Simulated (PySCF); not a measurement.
Gas-phase reaction: CCl4 + CH2CHF = 2 CHCl + CHCl2F

Method: PySCF energies plus ideal-gas RRHO corrections (1 bar). † marks an energy on the PBE0/def2-TZVP geometry and frequencies. CCSD(T) freezes the core. All species are closed-shell singlets. CCSD(T) isn't extrapolated to the basis-set limit. Warning, large T1 diagnostic: CHCl (CCSD(T)/def2-TZVPP†).

M06-2X/def2-TZVP† gives ΔH°(298 K) = 598 kJ.

Problem. What do ωB97X-V/def2-TZVP†, PBE/def2-TZVP†, CCSD(T)/def2-TZVPP† give?

Solution. ωB97X-V/def2-TZVP†: 592 kJ; PBE/def2-TZVP†: 596 kJ; CCSD(T)/def2-TZVPP†: 576 kJ. For scale, ΔH°(298 K) is 598 kJ at this level, 587 kJ at ωB97M-V/def2-TZVP†, and runs from 500 to 682 kJ over the 20 levels computed.
